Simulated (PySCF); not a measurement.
PySCF input (BP86/def2-TZVPD):

```python
from pyscf import gto, scf, dft

mol = gto.M(
    atom='''
    Al    0.00000000    0.00000000    0.00000000
    ''',
    basis='def2-tzvpd',
    charge=0,
    spin=1,
    symmetry='D2h',
    verbose=4,
)

mf = dft.UKS(mol, xc='bp86').density_fit(auxbasis='def2-universal-jkfit')
mf.grids.level = 3
mf.conv_tol = 1e-9
mf.max_cycle = 100
mf.max_memory = 1500
mf.kernel()
if not mf.converged:
    mf = mf.newton()
    mf.kernel(mf.make_rdm1())
mf.analyze()
```

Output:

```
PySCF version 2.14.0

[INPUT] verbose = 4
[INPUT] num. atoms = 1
[INPUT] num. electrons = 13
[INPUT] charge = 0
[INPUT] spin (= nelec alpha-beta = 2S) = 1
[INPUT] symmetry D2h subgroup None
[INPUT] Mole.unit = angstrom
[INPUT] Symbol           X                Y                Z      unit          X                Y                Z       unit  Magmom
[INPUT]  1 Al     0.000000000000   0.000000000000   0.000000000000 AA    0.000000000000   0.000000000000   0.000000000000 Bohr   0.0

nuclear repulsion = 0
point group symmetry = SO3, use subgroup D2h
symmetry origin: [0. 0. 0.]
symmetry axis x: [1. 0. 0.]
symmetry axis y: [0. 1. 0.]
symmetry axis z: [0. 0. 1.]
num. orbitals of irrep Ag = 12
num. orbitals of irrep B1g = 3
num. orbitals of irrep B2g = 3
num. orbitals of irrep B3g = 3
num. orbitals of irrep Au = 1
num. orbitals of irrep B1u = 7
num. orbitals of irrep B2u = 7
num. orbitals of irrep B3u = 7
number of shells = 15
number of NR pGTOs = 69
number of NR cGTOs = 43
basis = def2-tzvpd
ecp = {}

******** <class 'pyscf.df.df_jk.DFSymAdaptedUKS'> ********
method = DFSymAdaptedUKS
initial guess = minao
damping factor = 0
level_shift factor = 0
DIIS = <class 'pyscf.scf.diis.CDIIS'>
diis_start_cycle = 1
diis_space = 8
diis_damp = 0
SCF conv_tol = 1e-09
SCF conv_tol_grad = None
SCF max_cycles = 100
direct_scf = False
number electrons alpha = 7  beta = 6
XC library pyscf.dft.libxc version 7.1.2
    S. Lehtola, C. Steigemann, M. J. T. Oliveira, and M. A. L. Marques,  SoftwareX 7, 1–5 (2018)
XC functionals = bp86
    A. D. Becke,  Phys. Rev. A 38, 3098 (1988)
    J. P. Perdew,  Phys. Rev. B 33, 8822 (1986)
    J. P. Perdew,  Phys. Rev. B 34, 7406–7406 (1986)
radial grids:
    Treutler-Ahlrichs [JCP 102, 346 (1995); DOI:10.1063/1.469408] (M4) radial grids

becke partition: Becke, JCP 88, 2547 (1988); DOI:10.1063/1.454033
pruning grids: <function nwchem_prune>
grids dens level: 3
symmetrized grids: D2h
atomic radii adjust function: <function treutler_atomic_radii_adjust>
small_rho_cutoff = 0
Freeze 0 electrons in irreps []
    13 free electrons in irreps Ag B1g B2g B3g Au B1u B2u B3u
Set gradient conv threshold to 3.16228e-05
tot grids = 19184
init E= -242.35962417958
alpha HOMO (B1u) = -0.0894064426135528  LUMO (B3u) = -0.0894064426135515
beta  HOMO (Ag) = -0.27029998805247  LUMO (B1u) = -0.0894064426135524

WARN: HOMO -0.0894064426135528 >= LUMO -0.0894064426135524

WARN: alpha-B1u HOMO -0.0894064426135528 > system LUMO -0.0894064426135524

WARN: alpha-B2u LUMO -0.0894064426135506 < system HOMO -0.0894064426135528

WARN: alpha-B3u LUMO -0.0894064426135515 < system HOMO -0.0894064426135528

WARN: beta-B1u LUMO -0.0894064426135524 < system HOMO -0.0894064426135528

WARN: beta-B2u LUMO -0.0894064426135506 < system HOMO -0.0894064426135528

WARN: beta-B3u LUMO -0.0894064426135515 < system HOMO -0.0894064426135528

cycle= 1 E= -242.382047587224  delta_E= -0.0224  |g|= 0.0758  |ddm|= 0.623
alpha HOMO (B1u) = -0.118758042042061  LUMO (B3u) = -0.110268036084749
beta  HOMO (Ag) = -0.280530247603171  LUMO (B2u) = -0.100206328985425
  HOMO = -0.118758042042  LUMO = -0.110268036085  gap/eV = 0.23102
cycle= 2 E= -242.383813041418  delta_E= -0.00177  |g|= 0.0527  |ddm|= 0.168
alpha HOMO (B1u) = -0.114552834234478  LUMO (B2u) = -0.104155700975894
beta  HOMO (Ag) = -0.273125458081437  LUMO (B3u) = -0.0952929888193457
  HOMO = -0.114552834234  LUMO = -0.104155700976  gap/eV = 0.28292
cycle= 3 E= -242.384247863988  delta_E= -0.000435  |g|= 0.00257  |ddm|= 0.0434
alpha HOMO (B1u) = -0.114333620308935  LUMO (B2u) = -0.102310095348183
beta  HOMO (Ag) = -0.271752269906781  LUMO (B2u) = -0.0948779867262735
  HOMO = -0.114333620309  LUMO = -0.102310095348  gap/eV = 0.32718
cycle= 4 E= -242.384260309344  delta_E= -1.24e-05  |g|= 0.000678  |ddm|= 0.00822
alpha HOMO (B1u) = -0.114664184159937  LUMO (B2u) = -0.102526022446845
beta  HOMO (Ag) = -0.272191201577246  LUMO (B2u) = -0.0953249137493897
  HOMO = -0.11466418416  LUMO = -0.102526022447  gap/eV = 0.33030
cycle= 5 E= -242.38426074634  delta_E= -4.37e-07  |g|= 9.54e-05  |ddm|= 0.00223
alpha HOMO (B1u) = -0.114605880608325  LUMO (B3u) = -0.102469365474803
beta  HOMO (Ag) = -0.272114482274215  LUMO (B2u) = -0.0952762851764843
  HOMO = -0.114605880608  LUMO = -0.102469365475  gap/eV = 0.33025
cycle= 6 E= -242.384260752814  delta_E= -6.47e-09  |g|= 4.3e-06  |ddm|= 0.000337
alpha HOMO (B1u) = -0.114608078776377  LUMO (B2u) = -0.102472263633236
beta  HOMO (Ag) = -0.27211597678649  LUMO (B2u) = -0.0952781451132885
  HOMO = -0.114608078776  LUMO = -0.102472263633  gap/eV = 0.33023
cycle= 7 E= -242.384260752842  delta_E= -2.8e-11  |g|= 2.7e-07  |ddm|= 1.96e-05
alpha HOMO (B1u) = -0.114607823869184  LUMO (B3u) = -0.102472041289953
beta  HOMO (Ag) = -0.272115606813672  LUMO (B2u) = -0.0952779097576766
  HOMO = -0.114607823869  LUMO = -0.10247204129  gap/eV = 0.33023
Extra cycle  E= -242.384260752842  delta_E= 8.53e-14  |g|= 1.53e-07  |ddm|= 1.79e-06
converged SCF energy = -242.384260752842  <S^2> = 0.75463576  2S+1 = 2.0046304
**** SCF Summaries ****
Total Energy =                        -242.384260752841811
Nuclear Repulsion Energy =               0.000000000000000
One-electron Energy =                 -336.706527976210111
Two-electron Energy =                   94.322267223368300
Two-electron Coulomb Energy =          112.898232446216568
DFT Exchange-Correlation Energy =      -18.575965222848275
HOMO-LUMO gap [eV] =                     0.330231464418245
Wave-function symmetry = B1u
alpha occupancy for each irrep:     Ag  B1g  B2g  B3g   Au  B1u  B2u  B3u
                                     3    0    0    0    0    2    1    1
beta  occupancy for each irrep:     Ag  B1g  B2g  B3g   Au  B1u  B2u  B3u
                                     3    0    0    0    0    1    1    1
**** MO energy ****
alpha MO #1 (Ag #1), energy= -55.4418664952874 occ= 1
alpha MO #2 (Ag #2), energy= -3.95927074391073 occ= 1
alpha MO #3 (B2u #1), energy= -2.56374817411783 occ= 1
alpha MO #4 (B3u #1), energy= -2.56374817411783 occ= 1
alpha MO #5 (B1u #1), energy= -2.55874170330792 occ= 1
alpha MO #6 (Ag #3), energy= -0.292090008149425 occ= 1
alpha MO #7 (B1u #2), energy= -0.114607823869184 occ= 1
alpha MO #8 (B2u #2), energy= -0.102472041289952 occ= 0
alpha MO #9 (B3u #2), energy= -0.102472041289953 occ= 0
alpha MO #10 (Ag #4), energy= 0.00378595577694529 occ= 0
alpha MO #11 (B2g #1), energy= 0.0429847079660536 occ= 0
alpha MO #12 (B3g #1), energy= 0.0429847079660536 occ= 0
alpha MO #13 (Ag #5), energy= 0.0497914134136224 occ= 0
alpha MO #14 (Ag #6), energy= 0.0558537049413355 occ= 0
alpha MO #15 (B1g #1), energy= 0.0558780915144243 occ= 0
alpha MO #16 (B1u #3), energy= 0.168029938601431 occ= 0
alpha MO #17 (B2u #3), energy= 0.181215795609644 occ= 0
alpha MO #18 (B3u #3), energy= 0.181215795609643 occ= 0
alpha MO #19 (B2g #2), energy= 0.203740612201751 occ= 0
alpha MO #20 (B3g #2), energy= 0.203740612201751 occ= 0
alpha MO #21 (Ag #7), energy= 0.208527787904835 occ= 0
alpha MO #22 (Ag #8), energy= 0.21415453668994 occ= 0
alpha MO #23 (B1g #2), energy= 0.214167570855351 occ= 0
alpha MO #24 (Ag #9), energy= 0.238606409279238 occ= 0
alpha MO #25 (Au #1), energy= 0.683611736579223 occ= 0
alpha MO #26 (B1u #4), energy= 0.683611743648565 occ= 0
alpha MO #27 (B1u #5), energy= 0.684393096681202 occ= 0
alpha MO #28 (B2u #4), energy= 0.685947772884097 occ= 0
alpha MO #29 (B3u #4), energy= 0.685947772884098 occ= 0
alpha MO #30 (B2u #5), energy= 0.696455153275979 occ= 0
alpha MO #31 (B3u #5), energy= 0.696455153275978 occ= 0
alpha MO #32 (B2g #3), energy= 0.742173389009187 occ= 0
alpha MO #33 (B3g #3), energy= 0.742173389009188 occ= 0
alpha MO #34 (Ag #10), energy= 0.745938193475678 occ= 0
alpha MO #35 (Ag #11), energy= 0.749494449006523 occ= 0
alpha MO #36 (B1g #3), energy= 0.749496789574132 occ= 0
alpha MO #37 (B2u #6), energy= 1.75292699991286 occ= 0
alpha MO #38 (B3u #6), energy= 1.75292699991285 occ= 0
alpha MO #39 (B1u #6), energy= 1.75368891917216 occ= 0
alpha MO #40 (Ag #12), energy= 6.31326947674308 occ= 0
alpha MO #41 (B2u #7), energy= 8.93453531305646 occ= 0
alpha MO #42 (B3u #7), energy= 8.93453531305644 occ= 0
alpha MO #43 (B1u #7), energy= 8.93668052056644 occ= 0
beta  MO #1 (Ag #1), energy= -55.4400664321537 occ= 1
beta  MO #2 (Ag #2), energy= -3.95732172982369 occ= 1
beta  MO #3 (B2u #1), energy= -2.56279415062613 occ= 1
beta  MO #4 (B3u #1), energy= -2.56279415062613 occ= 1
beta  MO #5 (B1u #1), energy= -2.55288593769057 occ= 1
beta  MO #6 (Ag #3), energy= -0.272115606813672 occ= 1
beta  MO #7 (B2u #2), energy= -0.0952779097576766 occ= 0
beta  MO #8 (B3u #2), energy= -0.0952779097576766 occ= 0
beta  MO #9 (B1u #2), energy= -0.0679639794220903 occ= 0
beta  MO #10 (Ag #4), energy= 0.0120935867694847 occ= 0
beta  MO #11 (B1g #1), energy= 0.057152963046525 occ= 0
beta  MO #12 (Ag #5), energy= 0.0571534626815815 occ= 0
beta  MO #13 (B2g #1), energy= 0.0607216474331528 occ= 0
beta  MO #14 (B3g #1), energy= 0.0607216474331528 occ= 0
beta  MO #15 (Ag #6), energy= 0.064497212686665 occ= 0
beta  MO #16 (B2u #3), energy= 0.185799335711122 occ= 0
beta  MO #17 (B3u #3), energy= 0.185799335711121 occ= 0
beta  MO #18 (B1u #3), energy= 0.202919543837578 occ= 0
beta  MO #19 (B1g #2), energy= 0.21516798967241 occ= 0
beta  MO #20 (Ag #7), energy= 0.215168390566262 occ= 0
beta  MO #21 (B2g #2), energy= 0.231776048130932 occ= 0
beta  MO #22 (B3g #2), energy= 0.231776048130932 occ= 0
beta  MO #23 (Ag #8), energy= 0.237666717452048 occ= 0
beta  MO #24 (Ag #9), energy= 0.251888288712568 occ= 0
beta  MO #25 (B2u #4), energy= 0.693238381260033 occ= 0
beta  MO #26 (B3u #4), energy= 0.693238381260033 occ= 0
beta  MO #27 (Au #1), energy= 0.71371675475854 occ= 0
beta  MO #28 (B1u #4), energy= 0.713716754663317 occ= 0
beta  MO #29 (B2u #5), energy= 0.725874302341238 occ= 0
beta  MO #30 (B3u #5), energy= 0.725874302341238 occ= 0
beta  MO #31 (B1u #5), energy= 0.730203883735479 occ= 0
beta  MO #32 (B1g #3), energy= 0.747877796774407 occ= 0
beta  MO #33 (Ag #10), energy= 0.747877885572199 occ= 0
beta  MO #34 (B2g #3), energy= 0.765847645817917 occ= 0
beta  MO #35 (B3g #3), energy= 0.76584764581792 occ= 0
beta  MO #36 (Ag #11), energy= 0.77276498634703 occ= 0
beta  MO #37 (B2u #6), energy= 1.75499046451453 occ= 0
beta  MO #38 (B3u #6), energy= 1.75499046451452 occ= 0
beta  MO #39 (B1u #6), energy= 1.7781568918804 occ= 0
beta  MO #40 (Ag #12), energy= 6.31865057494839 occ= 0
beta  MO #41 (B2u #7), energy= 8.93534766381485 occ= 0
beta  MO #42 (B3u #7), energy= 8.93534766381483 occ= 0
beta  MO #43 (B1u #7), energy= 8.94829340801092 occ= 0
 ** Mulliken pop alpha/beta on meta-lowdin orthogonal AOs **
 ** Mulliken pop       alpha | beta **
pop of  0 Al 1s        0.99999 | 0.99999
pop of  0 Al 2s        0.99979 | 0.99978
pop of  0 Al 3s        0.99945 | 0.99738
pop of  0 Al 4s        0.00026 | 0.00022
pop of  0 Al 5s        0.00013 | 0.00019
pop of  0 Al 6s        0.00000 | 0.00004
pop of  0 Al 2px       0.99984 | 0.99984
pop of  0 Al 2py       0.99984 | 0.99984
pop of  0 Al 2pz       0.99990 | 0.99987
pop of  0 Al 3px       0.00007 | 0.00008
pop of  0 Al 3py       0.00007 | 0.00008
pop of  0 Al 3pz       0.99341 | 0.00006
pop of  0 Al 4px       0.00004 | 0.00004
pop of  0 Al 4py       0.00004 | 0.00004
pop of  0 Al 4pz       0.00441 | 0.00003
pop of  0 Al 5px       0.00001 | 0.00001
pop of  0 Al 5py       0.00001 | 0.00001
pop of  0 Al 5pz       0.00216 | 0.00001
pop of  0 Al 6px       0.00003 | 0.00004
pop of  0 Al 6py       0.00003 | 0.00004
pop of  0 Al 6pz       0.00011 | 0.00003
pop of  0 Al 3dxy      0.00000 | 0.00000
pop of  0 Al 3dyz      0.00000 | 0.00000
pop of  0 Al 3dz^2     0.00036 | 0.00234
pop of  0 Al 3dxz      0.00000 | 0.00000
pop of  0 Al 3dx2-y2    0.00000 | 0.00000
pop of  0 Al 4dxy      0.00000 | 0.00000
pop of  0 Al 4dyz      0.00000 | 0.00000
pop of  0 Al 4dz^2     0.00001 | 0.00003
pop of  0 Al 4dxz      0.00000 | 0.00000
pop of  0 Al 4dx2-y2    0.00000 | 0.00000
pop of  0 Al 5dxy      0.00000 | 0.00000
pop of  0 Al 5dyz      0.00000 | 0.00000
pop of  0 Al 5dz^2     0.00001 | 0.00003
pop of  0 Al 5dxz      0.00000 | 0.00000
pop of  0 Al 5dx2-y2    0.00000 | 0.00000
pop of  0 Al 4f-3      0.00000 | 0.00000
pop of  0 Al 4f-2      0.00000 | 0.00000
pop of  0 Al 4f-1      0.00000 | 0.00000
pop of  0 Al 4f+0      0.00001 | 0.00000
pop of  0 Al 4f+1      0.00000 | 0.00000
pop of  0 Al 4f+2      0.00000 | 0.00000
pop of  0 Al 4f+3      0.00000 | 0.00000
In total             7.00000 | 6.00000
 ** Mulliken atomic charges   ( Nelec_alpha | Nelec_beta ) **
charge of  0Al =     -0.00000  (     7.00000      6.00000 )
Dipole moment(X, Y, Z, Debye):  0.00000,  0.00000,  0.00000
```
